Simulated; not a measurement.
# Bands, cutoff and cost in G0W0 for ZrSe2 (1T monolayer)

How do accuracy and time trade against each other in G0W0 on ZrSe2 (1T monolayer)?

Main program and level: unnamed code; G0W0 on PBE, plane waves, PAW; PAW set soft_1.

## (1) The structure

The cell holds 3 atoms: 1 Zr and 2 Se. Cell: a = 3.764 Å, b = 3.764 Å, c = 29.600 Å, α = 90.0°, β = 90.0°, γ = 120.0°. Vacuum lies along c.

Coordinates:

```cif
data_structure
_symmetry_space_group_name_H-M 'P 1'
_symmetry_Int_Tables_number 1
_cell_length_a 3.7637
_cell_length_b 3.7637
_cell_length_c 29.6000
_cell_angle_alpha 90.000
_cell_angle_beta 90.000
_cell_angle_gamma 120.000
_cell_volume 363.11
loop_
_atom_site_label
_atom_site_type_symbol
_atom_site_fract_x
_atom_site_fract_y
_atom_site_fract_z
_atom_site_occupancy
Zr1 Zr 0.00000 0.00000 0.50000 1
Se2 Se 0.33333 0.66667 0.55365 1
Se3 Se 0.66667 0.33333 0.44635 1
```

The structure was relaxed with PBE-D3(BJ). The runs that relaxed it are not among those shown. The Coulomb interaction is cut off across the vacuum.

## (2) 216 empty bands, screening to 41 eV

Now the one-shot GW correction: screening in the RPA, then the self-energy of the levels asked for. This step takes PAW set soft_1 files.

The input, input.yaml:

```yaml
crystal:
  lattice:
    - [3.7636577086, 0.0, 0.0]
    - [-1.8818288543, 3.2594231868, 0.0]
    - [0.0, 0.0, 29.6]
  atoms:
    - { symbol: Zr, position: [0.0, 0.0, 0.5] }
    - { symbol: Se, position: [0.3333333333, 0.6666666667, 0.5536515702] }
    - { symbol: Se, position: [0.6666666667, 0.3333333333, 0.4463484298] }
  periodic: [true, true, false]
kpoints:
  mp_grid: { grid: [6, 6, 1] }
hamiltonian:
  xc: pbe
  pseudopotentials: { kind: paw, paw: { folder: soft_1 } }
scf:
  occupations: { method: fixed }
gw:
  n_empty_bands: 216
  ecut_chi: 41
  qp_bands: [v2, c2]
  qp_kpoints: band_edges
  screening: { model: contour_deformation }
```

Run with:

```
dft run input.yaml --threads 8 --pin off --max-ram 17510MiB --backend cpu --events-out ev --progress --plain --runs-dir out
```

Numbers of over 12 decimals in the logs are rounded to 6 here.

The log of the run:

```text
Engine: dft, aarch64-unknown-linux-gnu
Pseudopotentials: kind: paw
Pseudopotential: Zr, paw, valence charge 12, recommended cutoff 420 eV (normal), soft_1/Zr.paw
Pseudopotential: Se, paw, valence charge 16, recommended cutoff 420 eV (normal), soft_1/Se.paw
Functional definition: PBE
  parameter kappa = 0.804
  parameter beta = 0.066725
  exchange = pbe_x(kappa = kappa, mu = beta*pi^2/3)
  correlation = pbe_c(beta = beta)
Crystal: 3 atoms, lattice volume = 363.114 Å³
Basis set: ecut = 420 eV, 7131 PW (Γ)
Bands: 27, of which v1, the nominal top of the filled ones, is band 22 counted from 1 (21 counted from 0)
Symmetry: 12 space group operations
Space group: P-3m1 (ITA 164), of the structure as read, at distance tolerance 7.1e-5 Å
k-points: 7 of 36
Non-local potential: Zr, projectors of the file, l = 0: 3, l = 1: 2, l = 2: 2, l = 3: 1
Non-local potential: Se, projectors of the file, l = 0: 2, l = 1: 2, l = 2: 3, l = 3: 1
PAW form: soft (Blöchl's): semilocal exchange-correlation on the pseudo side does not see the compensation charge
PAW one-centre angular grid: Zr, 590 points (default); XC on 64 Gauss nodes
PAW one-centre angular grid: Se, 590 points (default); XC on 64 Gauss nodes
Initial density: superposition of atomic densities (neutral atoms: chi_scale 0, normalization atom)
Initial wavefunctions: pseudopotential atomic-orbital guess
Functional: x = pbe(κ = 0.804, μ = 0.219515), c = pbe(β = 0.066725)
SCF iter   1: F=—  HF=-15126.570837 eV  |F-HF|=—  |Δ(HF+E_count)|=         —  Δρ=1.76e-2  dr2=1.74e0  ethr=3.10e-3  ⟨swp⟩=6.7  Hψ=798  notcnv=0  defer=19
preconditioner: auto → Resta (q_TF=auto, 1.919 Å⁻¹)  ε∞=1.9  [insulator: Δε(μ)=1.007 eV  Ē_g=8.386 eV  n_scr=18 (ndim 8)  ℏωp=7.8 eV  f_vac=0.761  ε∞_Penn≈1.9  vacuum switching on, ρ_ref=5.1e-3 e/Å³]
SCF iter   2: F=—  HF=-15126.121055 eV  |F-HF|=—  |Δ(HF+E_count)|=   4.50e-1  Δρ=7.39e-3  dr2=3.37e-1  ethr=3.10e-3  ⟨swp⟩=4.0  Hψ=400  notcnv=0  defer=20
SCF iter   3: F=—  HF=-15126.096905 eV  |F-HF|=—  |Δ(HF+E_count)|=   2.41e-2  Δρ=4.76e-3  dr2=1.53e-1  ethr=7.65e-4  ⟨swp⟩=3.6  Hψ=315  notcnv=0  defer=20
SCF iter   4: F=—  HF=-15126.077705 eV  |F-HF|=—  |Δ(HF+E_count)|=   1.92e-2  Δρ=1.89e-3  dr2=8.83e-3  ethr=3.48e-4  ⟨swp⟩=3.3  Hψ=314  notcnv=0  defer=21
SCF iter   5: F=—  HF=-15126.079249 eV  |F-HF|=—  |Δ(HF+E_count)|=   1.54e-3  Δρ=2.51e-4  dr2=1.55e-4  ethr=2.01e-5  ⟨swp⟩=3.3  Hψ=384  notcnv=0  defer=21
SCF iter   6: F=—  HF=-15126.079323 eV  |F-HF|=—  |Δ(HF+E_count)|=   7.36e-5  Δρ=9.30e-5  dr2=1.50e-5  ethr=3.51e-7  ⟨swp⟩=3.3  Hψ=336  notcnv=0  defer=20
SCF iter   7: F=—  HF=-15126.079336 eV  |F-HF|=—  |Δ(HF+E_count)|=   1.31e-5  Δρ=9.65e-6  dr2=7.22e-7  ethr=3.41e-8  ⟨swp⟩=3.3  Hψ=334  notcnv=0  defer=20
SCF iter   8: F=-15126.079336 eV  HF=-15126.079336 eV  |F-HF|=7.46e-10  |Δ(HF+E_count)|=   1.61e-8  Δρ=2.50e-6  dr2=2.27e-8  ethr=2.27e-10  ⟨swp⟩=16.0  Hψ=1005  notcnv=0
SCF 1 converged in 8 iterations: F = -15126.079336 eV  dr2 = 2.27e-8
  greatest PAW one-centre occupation: 1.000 electrons in one spin orbital (limit 2), on the Se atom at site 2 (counted from 0), in its partial waves of l = 2
NSCF: frozen V_eff on 7 k-points
G₀W₀ screening: q 1/7
[... further progress lines ...]
SCF converged after 8 iterations
Free energy (F): -15126.079336 eV
Harris-Foulkes:  -15126.079336 eV  (|F-HF|=7.46e-10)
Internal energy: -15126.079336 eV  (E = F + TS)
E sigma→0 (E₀):  -15126.079336 eV
Fermi energy:    -5.538266 eV
--- Per-component energies (eV) ---
  E_band       = -1522.487845
  E_kinetic    = 537.204314
  E_local      = -88078.460064  (includes V_loc(G=0)·N_el)
  E_nonlocal   = -636.263312
  E_hartree    = 43744.607525
  E_xc         = -325.814959
  E_vxc        = -364.610073  (∫ρ·V_xc dr)
  E_paw        = -7223.278966  (= ΣΔE_a)
  E_vpaw       = -469.582013  (= ΣTr[D̂ρ^β])
  E_aug_tail   = -0.000783  (compensation charges beyond the density's cutoff)
  E_ewald      = 36855.926911
  E_smearing   = -0.000000  (= −TS)
  E_closure    = 0.000000  (closes the sum)
  Σ components = -15126.079336   (vs F -15126.079336, Δ=0.00e0)
--- Band table (eV; the first three rows and the last of 7) ---
  k-point 0: bands = [... 18 lower, -8.0572, -6.7532, -5.5383, -5.5383, -4.4469, -4.4469, -3.9018, -1.0521, ... 1 higher]
  k-point 1: bands = [... 18 lower, -7.9444, -7.1724, -6.3167, -6.2181, -4.5027, -3.6889, -3.4026, -1.9485, ... 1 higher]
  k-point 2: bands = [... 18 lower, -8.2986, -7.9173, -6.7568, -6.6175, -4.9535, -3.1005, -2.8459, -1.2780, ... 1 higher]
  k-point 6: bands = [... 18 lower, -9.0228, -7.7191, -7.7191, -7.5741, -3.6659, -3.1292, -3.1292, -1.1247, ... 1 higher]
--- G₀W₀: contour deformation, 7 samples at zero and on the imaginary axis and 2 off it, 36 q-points, 216 empty bands' worth ---
  eigenvalues of the whole cell's RPA ε∞ on this k-mesh (on a slab, of 1 + 4πα/V) = 1.1705, 5.7918, 5.7918; static W/v taken at q = 0 is 0.390284
  bands read: the sum over 238 bands ends inside a degenerate multiplet in 1 slot, whose members it reads at an even weight; the widest, k=0: bands 238 to 239 (counted from 1) at 1/2 each
  gw.qp_kpoints: band_edges: 6 of 7 stored k-points solved, in 1 pass; an edge of the gap read off the rows below is read off those points alone
    valence top: of the k-points left out ik 6 came nearest to being solved in a further pass, in band 22 (counted from 1, as in the quasiparticle table): it holds the edge there only if its correction is more favourable than any solved in that band by at least 2.036 eV; those differ by 0.160 eV
    conduction bottom: of the k-points left out ik 6 came nearest to being solved in a further pass, in band 23 (counted from 1, as in the quasiparticle table): it holds the edge there only if its correction is more favourable than any solved in that band by at least 1.472 eV; those differ by 0.130 eV
    ik  band        ε_KS         Σx   Σc(E_QP)       V_xc       Z   E_QP_lin       E_QP  E_QP is
     0    21     -5.5383   -17.4394     1.7015   -15.6842  0.6976    -5.5921    -5.5920  root
     0    22     -5.5383   -17.4394     1.7015   -15.6842  0.6976    -5.5921    -5.5920  root
     0    23     -4.4469   -10.5620    -4.5966   -15.9466  0.6791    -3.5968    -3.6589  root
     0    24     -4.4469   -10.5620    -4.5966   -15.9466  0.6791    -3.5968    -3.6589  root
     1    21     -6.3167   -16.7880     2.1497   -14.4432  0.6838    -6.5143    -6.5118  root
     1    22     -6.2181   -16.7718     1.4816   -15.2306  0.6881    -6.2779    -6.2777  root
     1    23     -4.5027   -10.3045    -4.3542   -15.3876  0.6805    -3.7239    -3.7737  root
     1    24     -3.6889   -11.1090    -4.6044   -16.4785  0.6654    -2.8627    -2.9237  root
     2    21     -6.7568   -17.0707     2.3108   -14.5686  0.6712    -6.9510    -6.9481  root
     2    22     -6.6175   -17.1364     1.9841   -15.0040  0.6822    -6.7673    -6.7659  root
     2    23     -4.9535    -9.9810    -4.0180   -14.6681  0.6876    -4.2463    -4.2844  root
     2    24     -3.1005   -10.8866    -5.4171   -17.1368  0.6503    -2.1940    -2.2674  root
     3    21     -7.0944   -16.9646     2.4713   -14.2444  0.6660    -7.3481    -7.3433  root
     3    22     -6.5984   -17.3942     2.2095   -15.0008  0.6838    -6.7846    -6.7823  root
     3    23     -5.1382   -10.1441    -3.8369   -14.6393  0.6890    -4.4461    -4.4799  root
     3    24     -2.9161   -11.0351    -5.8286   -17.7474  0.6460    -1.9353    -2.0324  root
     4    21     -7.3056   -16.7831     1.9856   -14.6917  0.6644    -7.4120    -7.4114  root
     4    22     -6.4050   -17.2445     2.2268   -14.8408  0.6809    -6.5840    -6.5819  root
     4    23     -4.1657   -10.1429    -4.7303   -15.6130  0.6697    -3.3721    -3.4259  root
     4    24     -3.7791   -10.5080    -4.2039   -15.4026  0.6705    -3.0467    -3.0884  root
     5    21     -7.6340   -17.0164     2.4026   -14.4367  0.6563    -7.8136    -7.8112  root
     5    22     -7.0652   -17.1498     2.4439   -14.4921  0.6667    -7.2827    -7.2790  root
     5    23     -4.2848   -10.4125    -4.2214   -15.3225  0.6762    -3.5505    -3.5962  root
     5    24     -3.1894   -10.5236    -5.1484   -16.4599  0.6542    -2.3389    -2.4015  root
```

Run time: 29 s. Hardware: 8 threads of Arm Neoverse V1, shared host; peak memory 2.1 GiB; 3.3 min of CPU time.

Numbers from this step:

- bands summed: 238
- plane waves in the screening matrix: 181
- q-points in the mesh: 36
- G0W0 gap on the mesh: 1.112 eV
- k of the valence top: 0, 0, 0
- k of the conduction bottom: 0, -0.5, 0
- starting gap on the mesh: 0.4001 eV
- Z at the valence top: 0.6976
- Z at the conduction bottom: 0.6890
- least direct G0W0 gap on the computed points: 1.933 eV

The gap on the mesh goes from 0.40 eV to 1.11 eV, a correction of +0.71 eV. Between the two edge states, bare exchange in place of the xc potential would open the gap by 6.25 eV, and correlation takes back 5.54 eV.

## (3) 535 empty bands, screening to 75 eV

Bands and screening cutoff are moved together, since each hides the error of the other.

input.yaml, as its differences from that of step 2:

```diff
@@ -17,5 +17,6 @@
   occupations: { method: fixed }
+  convergence: { dr2_threshold: 1.0e-10 }
 gw:
-  n_empty_bands: 216
-  ecut_chi: 41
+  n_empty_bands: 535
+  ecut_chi: 75.0
   qp_bands: [v2, c2]
```

The log of the run:

```text
[...]
Crystal: 3 atoms, lattice volume = 363.114 Å³
Basis set: ecut = 420 eV, 7131 PW (Γ)
Bands: 27, of which v1, the nominal top of the filled ones, is band 22 counted from 1 (21 counted from 0)
[... 1 set-up line left out ...]
[...]
k-points: 7 of 36
[...]
SCF iter   1: F=—  HF=-15126.570837 eV  |F-HF|=—  |Δ(HF+E_count)|=         —  Δρ=1.76e-2  dr2=1.74e0  ethr=3.10e-3  ⟨swp⟩=6.7  Hψ=798  notcnv=0  defer=19
[...]
SCF iter  10: F=-15126.079336 eV  HF=-15126.079336 eV  |F-HF|=7.46e-11  |Δ(HF+E_count)|=  1.06e-10  Δρ=3.97e-8  dr2=3.07e-12  ethr=1.00e-12  ⟨swp⟩=16.3  Hψ=1025  notcnv=0
SCF 1 converged in 10 iterations: F = -15126.079336 eV  dr2 = 3.07e-12
[...]
NSCF: frozen V_eff on 7 k-points
G₀W₀ screening: q 1/7
[... further progress lines ...]
SCF converged after 10 iterations
Free energy (F): -15126.079336 eV
[...]
Internal energy: -15126.079336 eV  (E = F + TS)
E sigma→0 (E₀):  -15126.079336 eV
Fermi energy:    -5.538258 eV
[...]
--- Band table (eV; the first three rows and the last of 7) ---
  k-point 0: bands = [... 18 lower, -8.0573, -6.7532, -5.5383, -5.5383, -4.4470, -4.4470, -3.9018, -1.0521, ... 1 higher]
  k-point 1: bands = [... 18 lower, -7.9444, -7.1724, -6.3167, -6.2181, -4.5027, -3.6889, -3.4027, -1.9485, ... 1 higher]
  k-point 2: bands = [... 18 lower, -8.2986, -7.9174, -6.7568, -6.6175, -4.9535, -3.1006, -2.8459, -1.2781, ... 1 higher]
  k-point 6: bands = [... 18 lower, -9.0228, -7.7191, -7.7191, -7.5741, -3.6659, -3.1293, -3.1293, -1.1247, ... 1 higher]
[...]
0    21     -5.5383   -17.4394     1.4107   -15.6842  0.6909    -5.8906    -5.8827  root
     0    22     -5.5383   -17.4394     1.4107   -15.6842  0.6909    -5.8906    -5.8827  root
     0    23     -4.4470   -10.5621    -4.8125   -15.9466  0.6737    -3.8477    -3.8749  root
     0    24     -4.4470   -10.5621    -4.8125   -15.9466  0.6737    -3.8477    -3.8749  root
     1    21     -6.3167   -16.7880     1.9111   -14.4432  0.6773    -6.7647    -6.7503  root
     1    22     -6.2181   -16.7717     1.2201   -15.2306  0.6818    -6.5461    -6.5392  root
     1    23     -4.5027   -10.3046    -4.5648   -15.3877  0.6757    -3.9631    -3.9844  root
     1    24     -3.6889   -11.1091    -4.8402   -16.4785  0.6600    -3.1346    -3.1596  root
[...]
5    21     -7.6340   -17.0164     2.1860   -14.4367  0.6520    -8.0396    -8.0277  root
     5    22     -7.0652   -17.1498     2.2218   -14.4921  0.6606    -7.5183    -7.5010  root
     5    23     -4.2848   -10.4125    -4.4357   -15.3226  0.6707    -3.7918    -3.8104  root
     5    24     -3.1895   -10.5236    -5.3752   -16.4600  0.6481    -2.6033    -2.6284  root
```

Elapsed: 2.3 min, on 8 threads; peak memory 5.7 GiB; 18 min of CPU time.

Numbers from this step:

| Item | Value |
| --- | --- |
| bands summed | 557 |
| plane waves in the screening matrix | 551 |
| q-points in the mesh | 36 |
| G0W0 gap on the mesh | 1.203 eV |
| k of the valence top | 0, 0, 0 |
| k of the conduction bottom | 0, -0.5, 0 |
| starting gap on the mesh | 0.4000 eV |
| Z at the valence top | 0.6909 |
| Z at the conduction bottom | 0.6844 |
| least direct G0W0 gap on the computed points | 2.008 eV |

Against the run with 6×6×1 mesh, 216 empty bands, screening to 41 eV, PAW set soft_1 files, the gap moves by +0.09 eV.

## (4) Side by side

Times are wall times on 8 threads of Arm Neoverse V1, shared host, good to a factor of about two.

```csv
mesh,files,frequency,bands summed,cutoff (eV),start (eV),G0W0 (eV),time,host memory (GiB)
6×6×1,PAW set soft_1,contour deformation,238,41,0.400,1.112,29 s,2.1
6×6×1,PAW set soft_1,contour deformation,557,75,0.400,1.203,2.3 min,5.7
```

The parts of the quasiparticle energy at the two band edges (eV; QP = start + Σx + Σc − Vxc):

```csv
run,edge,start,Σx,Σc,Vxc,Z,QP
238 bands,valence top,-5.54,-17.44,1.70,-15.68,0.70,-5.59
238 bands,conduction bottom,-5.14,-10.14,-3.84,-14.64,0.69,-4.48
557 bands,valence top,-5.54,-17.44,1.41,-15.68,0.69,-5.88
557 bands,conduction bottom,-5.14,-10.14,-4.04,-14.64,0.68,-4.68
```

## (5) Outcome

| Item | Value |
| --- | --- |
| 238 bands, 41 eV | 1.112 eV |
| 557 bands, 75 eV | 1.203 eV |
| estimated limit in bands and cutoff | 1.27 eV |
| mesh and start | 6×6×1, PBE |

What this shows: A line in one over the bands through the two rungs gives 1.27 eV, +0.07 eV from the top rung; with two points alone it is an unchecked estimate. The rungs stand 0.16 eV (238 bands) and 0.07 eV (557 bands) from it. From 238 to 557 bands the gap moves by +0.09 eV while the time grows 4.8-fold. Σc changes by −0.29 eV at the valence top and −0.20 eV at the conduction bottom, so the levels themselves move more than the gap between them. The mesh in the plane is coarse for a sheet; gap and any exciton binding can still move on denser ones. The many-body steps are scalar-relativistic: spin-orbit coupling is not in them.

[Paths, hosts, dates, memory and timing lines, banners, echoed tables and standing remarks are left out of the program output.]

[Logs are printed without paths, hosts, clocks, repeated set-up lines and the standing remarks that a program may print on its own settings, such as how far it seeks lower states.]

[Runs of the session that timed out or met a known fault of the program may be left out.]

[Cells called generated may have been cut or substituted from an entry of the Crystallography Open Database or the Materials Project.]

[Hosts, paths, dates, database ids (printed as entryN), source tags and the programs' standing remarks are cut or masked in the printed files.]
